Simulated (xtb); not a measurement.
Al(H)3(NMe2Et) (C4H14AlN), SMILES CC[N](C)(C)->[AlH3] (connectivity only; charge and spin as stated), neutral, multiplicity 1. All values are semi-empirical tight-binding results from xtb (GFN2-xTB unless named), good for trends rather than for accurate numbers. Geometry optimised at GFN2-xTB. The isomer is the one that the SMILES or the coordinates give; other isomers of the formula were not compared. The values are those of a single conformer.

Optimised geometry:

```xyz
20

Al     1.3778    -0.1595     1.0578
H      1.1512    -1.7072     1.2482
H      2.6796     0.3120     0.3121
H      0.8373     0.8328     2.1504
C     -1.8758    -0.3366     1.0648
C     -1.2492    -0.6138    -0.2910
N      0.0180     0.0938    -0.4811
C      0.6849    -0.4319    -1.6641
C     -0.1689     1.5280    -0.6186
H     -1.1231    -0.4925     1.8376
H     -2.2559     0.6789     1.1401
H     -2.7029    -1.0225     1.2319
H     -1.0240    -1.6816    -0.3503
H     -1.9471    -0.3608    -1.1032
H      0.9602    -1.4712    -1.4806
H      1.5994     0.1314    -1.8421
H      0.0442    -0.3740    -2.5501
H     -0.7503     1.7805    -1.5119
H     -0.6667     1.9191     0.2655
H      0.8143     1.9973    -0.6787
```

For metal compounds this method's bond lengths and energies can be far off.

Computed properties:
The orbital gap comes out as 6.39 eV and the zero-point energy is 104.6 kcal/mol. The G − E(el) at 298.15 K (modified RRHO) is 83.6 kcal/mol.

**Question.** Give the atomic charges and the Wiberg bond orders between heavy atoms. (An estimate is asked for; the answer gives what the named calculation found.)

**Answer.** charges (e) Al1 0.34, H2 -0.23, H3 -0.23, H4 -0.23, C5 -0.12, C6 0.00, N7 -0.08, C8 -0.05, C9 -0.05, H10 0.09, H11 0.05, H12 0.06, H13 0.06, H14 0.03, H15 0.07, H16 0.07, H17 0.04, H18 0.04, H19 0.07, H20 0.07. Bond orders C5–C6 1.02, Al1–N7 0.46, C6–N7 0.98, N7–C8 1.00, N7–C9 1.00.
